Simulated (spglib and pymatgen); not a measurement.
Space group Fm-3m (No. 225); a = b = c = 11.7725 Å, α = β = γ = 90.00°

```csv
atom,site,symmetry,x,y,z
K,4b,m-3m,0.5000,0.5000,0.5000
Cs,8c,-43m,0.2500,0.2500,0.2500
In,4a,m-3m,0.0000,0.0000,0.0000
Br,24e,4m.m,0.0000,0.0000,0.2305
```

Problem. Do the factor-group analysis of the Γ-point phonons.

Solution. Point group m-3m, 10 atoms in the primitive cell, 30 modes. Γ = A1g + Eg + T1g + 2T2g + 5T1u + T2u. Acoustic: T1u. IR active: 4T1u. Raman active: A1g + Eg + 2T2g. Silent: T1g + T2u. (Labels as in phonopy's character tables, standard setting.)

Structure: Materials Project mp-1113046, relaxed with DFT. By spglib and pymatgen, symprec 0.01 Å.
